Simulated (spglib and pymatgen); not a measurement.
## Al2VCl8 in C2/c

Space group C2/c (No. 15); a = 17.026 Å, b = 7.995 Å, c = 11.670 Å, α = 90.00°, β = 130.51°, γ = 90.00°

```csv
atom,site,symmetry,x,y,z
Al,8f,1,0.0852,0.2462,0.5326
V,4e,2,0.0000,0.0018,0.2500
Cl,8f,1,0.1565,0.5304,0.0513
Cl,8f,1,0.1554,0.0248,0.5230
Cl,8f,1,0.0696,0.2221,0.1848
Cl,8f,1,0.4150,0.2709,0.2821
```

**Question.** Generate every atomic position in the conventional cell.

**Answer.** 44 atoms, in fractional coordinates:

```csv
atom,x,y,z
Al,0.0852,0.2462,0.5326
Al,0.0852,0.7538,0.0326
Al,0.4148,0.2538,0.4674
Al,0.4148,0.7462,0.9674
Al,0.5852,0.2538,0.0326
Al,0.5852,0.7462,0.5326
Al,0.9148,0.2462,0.9674
Al,0.9148,0.7538,0.4674
V,0.0000,0.0018,0.2500
V,0.0000,0.9982,0.7500
V,0.5000,0.4982,0.7500
V,0.5000,0.5018,0.2500
Cl,0.1565,0.4696,0.5513
Cl,0.1565,0.5304,0.0513
Cl,0.3435,0.0304,0.4487
Cl,0.3435,0.9696,0.9487
Cl,0.6565,0.0304,0.0513
Cl,0.6565,0.9696,0.5513
Cl,0.8435,0.4696,0.9487
Cl,0.8435,0.5304,0.4487
Cl,0.1554,0.0248,0.5230
Cl,0.1554,0.9752,0.0230
Cl,0.3446,0.4752,0.4770
Cl,0.3446,0.5248,0.9770
Cl,0.6554,0.4752,0.0230
Cl,0.6554,0.5248,0.5230
Cl,0.8446,0.0248,0.9770
Cl,0.8446,0.9752,0.4770
Cl,0.0696,0.2221,0.1848
Cl,0.0696,0.7779,0.6848
Cl,0.4304,0.2779,0.8152
Cl,0.4304,0.7221,0.3152
Cl,0.5696,0.2779,0.6848
Cl,0.5696,0.7221,0.1848
Cl,0.9304,0.2221,0.3152
Cl,0.9304,0.7779,0.8152
Cl,0.0850,0.2291,0.7179
Cl,0.0850,0.7709,0.2179
Cl,0.4150,0.2709,0.2821
Cl,0.4150,0.7291,0.7821
Cl,0.5850,0.2709,0.2179
Cl,0.5850,0.7291,0.7179
Cl,0.9150,0.2291,0.7821
Cl,0.9150,0.7709,0.2821
```

The structure is the DFT-relaxed one (GGA, GGA+U or r2SCAN) of Materials Project entry mp-568443. Worked out with spglib and pymatgen to 0.01 Å.
